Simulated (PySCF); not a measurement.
Computed IR spectrum (relative IR intensity) of a molecule C2H4O3Si. Coordinates come from a PBE0-D3(BJ)/def2-SVP optimisation. The values are those of a single conformer. Calculation: PBE0-D3(BJ)/def2-SVP (PySCF 2.14.0). Frequencies are harmonic and unscaled.

Lines under 2 % of the strongest are left out, and lines within 2 cm⁻¹ are merged.

ν (cm⁻¹): 79 (m), 163 (w), 251 (s), 357 (m), 401 (m), 618 (w), 747 (w), 794 (vs), 804 (m), 848 (s), 998 (vs), 2169 (w), 3473 (w), 3942 (vs) (against the strongest line: vs over 80 %, s over 45 %, m over 15 %, w over 4 %, vw less)

### Question
Which structure fits?
A. O=CC1O[SiH2]O1
B. C#C[Si](O)(O)O
C. O=C1OC([SiH3])O1
D. O=C1OC[SiH2]O1

### Answer
B, C#C[Si](O)(O)O
